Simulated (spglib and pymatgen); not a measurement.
Simulated powder pattern, Cu Kα, λ = 1.54184 Å (kinematic, ideal powder, no thermal factors, no anomalous dispersion; the 14 strongest lines at most, above 1 %, up to 2θ = 90°):

```csv
2θ (°),I/Imax (%)
15.82,100
19.07,55
19.80,38
27.65,25
29.13,14
29.16,38
29.18,12
30.58,16
31.57,20
34.65,11
36.51,12
38.29,15
42.08,12
54.38,12
```

Q: Which structure gives this pattern?
A) Sr6In2NF, Fm-3m (No. 225), a = b = c = 10.6500 Å, α = β = γ = 90.00°
B) GaH6N2F3, C2/m (No. 12), a = 10.0610 Å, b = 4.0287 Å, c = 7.1009 Å, α = γ = 90.00°, β = 133.15°
C) InH5(NF)2, P2₁/c (No. 14), a = 7.8375 Å, b = 5.4793 Å, c = 11.2856 Å, α = γ = 90.00°, β = 128.66°
D) BeH4NF3, Pc (No. 7), a = 5.8305 Å, b = 4.4870 Å, c = 14.2266 Å, α = γ = 90.00°, β = 113.77°

A: C, InH5(NF)2, P2₁/c (No. 14), a = 7.8375 Å, b = 5.4793 Å, c = 11.2856 Å, α = γ = 90.00°, β = 128.66°

Other candidates: GaH6N2F3, DFT-relaxed, Materials Project mp-1224894; BeH4NF3, DFT-relaxed, Materials Project mp-696961; Sr6In2NF, DFT-relaxed, Materials Project mp-989402.

Structure: Materials Project mp-733932, relaxed with DFT. Analysis: spglib and pymatgen, 0.01 Å.
